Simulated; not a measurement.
Worked example: relaxation of cell and atoms of CrI3 (R-3, 8 atoms in the cell).

Method: LDA (PW92), PAW files made with PBE (plane waves).

```
CELL_PARAMETERS angstrom
      3.26134     1.88294     5.99871
     -3.26134     1.88294     5.99871
      0.00000    -3.76587     5.99871
ATOMIC_POSITIONS crystal
  Cr 0.33333 0.33333 0.33333
  Cr 0.66667 0.66667 0.66667
  I  0.08800 0.75500 0.42100
  I  0.42100 0.08800 0.75500
  I  0.75500 0.42100 0.08800
  I  0.91200 0.24500 0.57900
  I  0.57900 0.91200 0.24500
  I  0.24500 0.57900 0.91200
```
Moments meant for the start (each program seeds them in its own way; μB, in the order of the atoms Cr Cr I I I I I I): 3.0 3.0 0.0 0.0 0.0 0.0 0.0 0.0.

Reference input (self-consistent single point, DFT, PBE, plane waves, PAW files): basis.ecutwfc = 30.9 Ry; kpoints.mp_grid.grid = 3 3 3; hamiltonian.xc = pbe; hamiltonian.pseudopotentials = {kind: paw} (the program's default PAW files); magnetization.spin_polarized = true; scf.occupations.method = cold; scf.occupations.width = 0.0073 Ry. This run's input differs from it in these lines:

Input for the program:
```diff
@@ -19,3 +19,3 @@
 hamiltonian:
-  xc: pbe
+  xc: lda
   pseudopotentials: { paw: { folder: ./paw }, kind: paw }
@@ -25,2 +25,4 @@
   occupations: { method: cold, width: 0.0073 Ry }
+relax:
+  cell: {}
 output:
```

Log, with long lists cut:

```
   [... SCF lines of the steps left out ...]
relax step   1: F+E_penalty+E_count = -50783.81152662 eV  Δ(F+E_penalty+E_count) = +0.000e0 eV  max|allowed force component| = 7.365e-1 eV/Å  Δτ_max = 0.0000 Å  P = +1.254 GPa  Ω = 221.025 Å³  (15 SCF iters, dr2 threshold 1.00e-7 eV, accepted)
relax step   2: F+E_penalty+E_count = -50784.16100809 eV  Δ(F+E_penalty+E_count) = -3.495e-1 eV  max|allowed force component| = 4.279e-1 eV/Å  Δτ_max = 0.1947 Å  P = +1.300 GPa  Ω = 241.899 Å³  energy of the carried Pulay correction = -4.837e-3 eV  [...]
   [... lines left out ...]
relax step   5: F+E_penalty+E_count = -50784.25781513 eV  Δ(F+E_penalty+E_count) = -2.031e-3 eV  max|allowed force component| = 1.974e-3 eV/Å  Δτ_max = 0.0131 Å  P = +0.006 GPa  Ω = 247.315 Å³  energy of the carried Pulay correction = -6.022e-3 eV  [...]
relax step   6: F+E_penalty+E_count = -50784.26514883 eV  Δ(F+E_penalty+E_count) = -7.334e-3 eV  max|allowed force component| = 1.894e-3 eV/Å  Δτ_max = 0.0000 Å  P = +0.026 GPa  Ω = 247.315 Å³  stress off target by 3.75e-2 GPa  SCF on the basis [...]
basis re-selected at this cell: Δ(F+E_penalty+E_count) = -7.334e-3 eV, ΔP = +0.019 GPa vs the last step
the relaxation is at rest under the 6 symmetry operations that the run kept from its start: a minimum is not shown …
the relaxation's final electronic state is not compared with the one that a single-point calculation of its input finds at the relaxed geometry …
   [... lines left out ...]
Absolute magnetization: 6.8426 μB (∫|ρ↑−ρ↓|, with the PAW one-centre terms)
Free energy (F): -50784.265149 eV
Fermi energy:    8.365007 eV
  cell:  # Å, volume = 247.3149 Å³
   [... lines left out ...]
    - { symbol: I, position: [0.7308759224094918, 0.43095258282986715, 0.07815984151744232] }
    - { symbol: I, position: [0.921840158482558, 0.26912407759050816, 0.5690474171701326] }
    - { symbol: I, position: [0.5690474171701327, 0.9218401584825577, 0.2691240775905082] }
    - { symbol: I, position: [0.26912407759050816, 0.5690474171701327, 0.9218401584825578] }
```

The run converged. 

Summary of the result:
- Free energy E − TS (on the zero of these files) = -50784.2651 eV
- Top of the valence band (on the code's own zero) = 7.80 eV
- Gap on the k-point mesh = 1.00 eV
- Pressure = 0.03 GPa
- Largest force (vector length) = 0.002 eV/Å
- Size of the cell's spin moment = 6.00 μB
- Final cell = a = b = c = 7.4349 Å, α = β = γ = 53.63°
- Final volume per atom = 30.91 Å³
- Relaxation steps = 6

The starting cell was generated: these elements placed on a structure prototype, without a prior relaxation; it need not be a known phase or ordering of this composition. Its lattice was rescaled by a random factor within 2.5 % of one. Spin-orbit coupling is off. The magnetic order is the one reached from the typed start; others were not searched systematically. The relaxation keeps the symmetry of its start, so its end need not be a minimum. The program's pressure includes its estimate of the finite-basis (Pulay) stress.

Cost on one core of a shared machine: roughly 90 s.
